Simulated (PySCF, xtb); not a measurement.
Al(H)3(NMe2Et) (C4H14AlN), SMILES CC[N](C)(C)->[AlH3] (connectivity only; charge and spin as stated), neutral, multiplicity 1.

xtb with GFN2-xTB at its own geometry gives an orbital gap of 6.39 eV and a dipole moment of 5.32 D.

Coordinates come from a B3LYP-D3(BJ)/def2-SVP optimisation. The isomer is the one that the SMILES or the coordinates give; other isomers of the formula were not compared. Other conformers were not sampled.

**Question.** What does r2SCAN/def2-TZVP (PySCF) give? (Estimate from the structure and the level; the computed values follow.)

**Answer.** gap 6.53 eV (levels -6.34 and 0.19 eV), dipole 5.20 D.
